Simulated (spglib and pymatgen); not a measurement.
```cif
data_Au8Ho8Sn4
_chemical_formula_sum 'Ho8 Sn4 Au8'
_space_group_name_H-M_alt 'P42/mnm'
_space_group_IT_number 136
_space_group_name_Hall '-P 4n 2n'
_cell_length_a 7.92306
_cell_length_b 7.92306
_cell_length_c 7.48634
_cell_angle_alpha 90.000
_cell_angle_beta 90.000
_cell_angle_gamma 90.000
loop_
_atom_site_label
_atom_site_type_symbol
_atom_site_symmetry_multiplicity
_atom_site_Wyckoff_symbol
_atom_site_fract_x
_atom_site_fract_y
_atom_site_fract_z
_atom_site_occupancy
Ho1 Ho 4 f 0.34251 0.34251 0.00000 1
Ho2 Ho 4 g 0.31574 0.31574 0.50000 1
Sn1 Sn 4 d 0.00000 0.50000 0.25000 1
Au1 Au 8 j 0.12757 0.12757 0.22192 1
```

Q: Do the factor-group analysis of the Γ-point phonons.

A: Point group 4/mmm, 20 atoms in the primitive cell, 60 modes. Γ = 4A1g + 3A2g + 4B1g + 5B2g + 7Eg + 2A1u + 5A2u + 4B1u + B2u + 9Eu. Acoustic: A2u + Eu. IR active: 4A2u + 8Eu. Raman active: 4A1g + 4B1g + 5B2g + 7Eg. Silent: 3A2g + 2A1u + 4B1u + B2u. (Labels as in phonopy's character tables, standard setting.)

Structure: Materials Project mp-1188895, relaxed with DFT. By spglib and pymatgen, symprec 0.01 Å.
